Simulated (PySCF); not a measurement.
The group X on vinyl-X is varied. All species are isolated molecules in the gas phase. One relaxed conformer stands for each flexible species; it need not be the lowest. Strings in code marks are SMILES.

These are PBE-D3(BJ)/def2-TZVP // B3LYP-D3(BJ)/def2-TZVP in PySCF 2.14.0 values and carry that method's errors. All candidates: neutral, multiplicity 1. Delta-SCF ions had no search for a lower state. Excitations are Tamm–Dancoff values on a coarser integration grid. The basis has no diffuse functions, so Rydberg states are missing or too high.

```json
{
  "vertical ionisation energy (Delta-SCF)": "8.79 eV",
  "brightest of the four lowest singlets (TDA)": "6.72 eV",
  "S1 excitation (TDA)": "6.64 eV"
}
```

Problem. Which member has these values?
A. `C=CC1CC1` (C–C–C–C torsion 145°)
B. `C=CBr`
C. `C=CC=C` (C–C–C–C torsion 180°)
D. `C=CC=O` (C–C–C–O torsion 180°)

Solution. A, `C=CC1CC1` (C–C–C–C torsion 145°). The others give `C=CC=O` (C–C–C–O torsion 180°): 9.78 eV, 6.50 eV, 3.20 eV; `C=CC=C` (C–C–C–C torsion 180°): 8.91 eV, 6.24 eV, 6.24 eV; `C=CBr`: 9.60 eV, 6.07 eV, 5.66 eV
